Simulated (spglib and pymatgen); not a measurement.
Space group P4/mcc (No. 124); a = b = 6.357 Å, c = 5.334 Å, α = β = γ = 90.00°

```tsv
atom	site	symmetry	x	y	z
Hf	8m	m..	0.1571	0.3310	0.0000
Co	2a	422	0.0000	0.0000	0.2500
P	2c	422	0.5000	0.5000	0.2500
```

All Co atoms are moved by 0.15 Å along [110], the rest is kept.

Problem. Which space group has the crystal after this change?

Solution. Orthorhombic, point group mm2 (order 4, from 16), Pearson symbol oS24. Sites in one of the equivalent settings:

Space group Ama2 (No. 40); a = 5.3344 Å, b = c = 8.9897 Å, α = β = γ = 90.00°

```tsv
atom	site	symmetry	x	y	z
Hf	4b	m..	0.2500	0.2441	0.9131
Hf	4b	m..	0.7500	0.2441	0.0869
Hf	4b	m..	0.2500	0.0869	0.2441
Hf	4b	m..	0.2500	0.4131	0.2559
Co	4a	..2	0.0000	0.0000	0.0167
P	4a	..2	0.0000	0.0000	0.5000
```

Coordinates from mp-1103031 of the Materials Project (computed, not measured). Worked out with spglib and pymatgen to 0.01 Å.
